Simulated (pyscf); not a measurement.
Single points on ωB97X-D3(BJ)/def2-SVP structures (PySCF, gas phase).

Task: For the elementary gas-phase step HN=Ta(NH₂)(NH₂)–OH (SMILES [NH]=[Ta]([NH2])([NH2])[OH]) + NH₃ (SMILES N) → HN=Ta(NH₂)(NH₂)–NH₂ (SMILES [NH]=[Ta]([NH2])([NH2])[NH2]) + H₂O (SMILES O) (singlet surface; O–Ta, H–N broken, N–Ta, H–O formed), what barrier and reaction energy does ωB97M-D3(BJ)/def2-TZVP give, measured from the separated reactants?

Result: ΔE‡ = 10.5 kcal/mol, ΔE = +15.2 kcal/mol. Zero-point energy shifts the barrier by +0.6 kcal/mol. It is a four-centre exchange, with an imaginary mode of 915i cm⁻¹. On the reactant side the descent ends in an adduct with a N–Ta contact (not fully relaxed), 13.9 kcal/mol under the separated species and 22.1 kcal/mol under the saddle at ωB97X-D3(BJ)/def2-TZVP. On the product side the descent ends in an adduct with a O–Ta contact, 10.7 kcal/mol under the separated species and 4.4 kcal/mol under the saddle at ωB97X-D3(BJ)/def2-TZVP. At ωB97M-D3(BJ) the saddle lies under the separated products, which points to a path from their complex (located at ωB97X-D3(BJ) alone), and parting the products costs more than the saddle. What is counted as formed (N–Ta) is already present as a longer contact in the reactant adduct; forming that adduct is a step of its own. What is counted as broken (O–Ta) persists as a longer contact in the product adduct; parting that adduct is a step of its own. At ωB97X-D3(BJ)/def2-TZVP the barrier from the zero used here is 8.2 kcal/mol. This is the saddle that the search found; another between the same sides may lie lower. Elements past Kr carry the def2 core potentials, without spin-orbit coupling.
